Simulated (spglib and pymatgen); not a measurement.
Space group Ibam (No. 72); a = 9.623 Å, b = 11.045 Å, c = 5.613 Å, α = 90.00°, β = 90.00°, γ = 90.00°

```csv
atom,site,symmetry,x,y,z
Er,8j,..m,0.2629,0.1305,0.0000
Si,4b,222,0.0000,0.5000,0.2500
Si,8g,.2.,0.0000,0.2364,0.2500
Si,8j,..m,0.3492,0.3914,0.0000
Ni,4a,222,0.0000,0.0000,0.2500
Ni,8j,..m,0.1157,0.3665,0.0000
```

Problem. Describe the stacking of atomic layers parallel to (100) and the surface mesh of an ideal cut.

Solution. Surface mesh 5.613 Å × 11.045 Å, angle 90.0°, area 62.00 Å². The stacking repeats (up to a lateral shift) every 4.811 Å. Layers (atoms within 0.1 Å grouped), per mesh:

```json
[
 {"layer": "1", "height (Å)": "0.00", "atoms": "Ni2", "gap to next (Å)": "0.34"},
 {"layer": "2", "height (Å)": "0.34", "atoms": "Si2", "gap to next (Å)": "0.83"},
 {"layer": "3", "height (Å)": "1.17", "atoms": "Er2", "gap to next (Å)": "0.25"},
 {"layer": "4", "height (Å)": "1.42", "atoms": "Er2", "gap to next (Å)": "0.83"},
 {"layer": "5", "height (Å)": "2.25", "atoms": "Si2", "gap to next (Å)": "0.34"},
 {"layer": "6", "height (Å)": "2.59", "atoms": "Ni2", "gap to next (Å)": "1.11"},
 {"layer": "7", "height (Å)": "3.70", "atoms": "Ni2 Si6", "gap to next (Å)": "1.11"}
]
```

Structure: Materials Project mp-1188596, relaxed with DFT. Analysis: spglib and pymatgen, 0.01 Å.
